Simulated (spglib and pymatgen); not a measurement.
Total pair distribution g(r) of the ideal crystal, all pairs weighted alike, broadened by a Gaussian of σ = 0.08 Å:

```json
[
 {"r (Å)": "1.6", "g(r)": "0.00"},
 {"r (Å)": "1.7", "g(r)": "0.03"},
 {"r (Å)": "1.8", "g(r)": "0.29"},
 {"r (Å)": "1.9", "g(r)": "0.84"},
 {"r (Å)": "2.0", "g(r)": "1.60"},
 {"r (Å)": "2.1", "g(r)": "2.38"},
 {"r (Å)": "2.2", "g(r)": "0.94"},
 {"r (Å)": "2.3", "g(r)": "0.08"},
 {"r (Å)": "2.4", "g(r)": "0.00"},
 {"r (Å)": "2.5", "g(r)": "0.03"},
 {"r (Å)": "2.6", "g(r)": "0.25"},
 {"r (Å)": "2.7", "g(r)": "0.64"},
 {"r (Å)": "2.8", "g(r)": "1.31"},
 {"r (Å)": "2.9", "g(r)": "2.16"},
 {"r (Å)": "3.0", "g(r)": "2.25"},
 {"r (Å)": "3.1", "g(r)": "1.88"},
 {"r (Å)": "3.2", "g(r)": "1.67"},
 {"r (Å)": "3.3", "g(r)": "0.97"},
 {"r (Å)": "3.4", "g(r)": "0.32"},
 {"r (Å)": "3.5", "g(r)": "0.46"},
 {"r (Å)": "3.6", "g(r)": "1.15"},
 {"r (Å)": "3.7", "g(r)": "1.64"},
 {"r (Å)": "3.8", "g(r)": "1.22"},
 {"r (Å)": "3.9", "g(r)": "1.12"},
 {"r (Å)": "4.0", "g(r)": "1.05"},
 {"r (Å)": "4.1", "g(r)": "0.80"},
 {"r (Å)": "4.2", "g(r)": "0.62"},
 {"r (Å)": "4.3", "g(r)": "0.89"},
 {"r (Å)": "4.4", "g(r)": "1.09"},
 {"r (Å)": "4.5", "g(r)": "0.86"},
 {"r (Å)": "4.6", "g(r)": "0.73"},
 {"r (Å)": "4.7", "g(r)": "0.58"},
 {"r (Å)": "4.8", "g(r)": "0.39"},
 {"r (Å)": "4.9", "g(r)": "0.70"},
 {"r (Å)": "5.0", "g(r)": "1.52"},
 {"r (Å)": "5.1", "g(r)": "1.56"},
 {"r (Å)": "5.2", "g(r)": "1.07"},
 {"r (Å)": "5.3", "g(r)": "1.28"},
 {"r (Å)": "5.4", "g(r)": "0.97"},
 {"r (Å)": "5.5", "g(r)": "0.71"},
 {"r (Å)": "5.6", "g(r)": "0.36"},
 {"r (Å)": "5.7", "g(r)": "0.44"},
 {"r (Å)": "5.8", "g(r)": "0.90"},
 {"r (Å)": "5.9", "g(r)": "1.42"},
 {"r (Å)": "6.0", "g(r)": "1.41"}
]
```

### Question
Pick the candidate that matches the pair distribution.
A) Lu4Zr3O12, P-1 (No. 2), a = 6.2504 Å, b = 6.2589 Å, c = 6.3667 Å, α = 99.64°, β = 99.07°, γ = 99.47°
B) ZrPbO3, Pm-3m (No. 221), a = b = c = 4.2089 Å, α = β = γ = 90.00°
C) Rb2ZrO3, Pnma (No. 62), a = 5.9005 Å, b = 10.7938 Å, c = 7.3661 Å, α = β = γ = 90.00°
D) Ho4Zr3O12, P-1 (No. 2), a = 6.2998 Å, b = 6.3427 Å, c = 6.5059 Å, α = 99.84°, β = 98.63°, γ = 99.57°

### Answer
C, Rb2ZrO3, Pnma (No. 62), a = 5.9005 Å, b = 10.7938 Å, c = 7.3661 Å, α = β = γ = 90.00°

Other candidates: Lu4Zr3O12, DFT-relaxed, Materials Project mp-1222825; ZrPbO3, DFT-relaxed, Materials Project mp-1068577; Ho4Zr3O12, DFT-relaxed, Materials Project mp-1224122.

Coordinates from mp-1101461 of the Materials Project (computed, not measured). By spglib and pymatgen, symprec 0.01 Å.
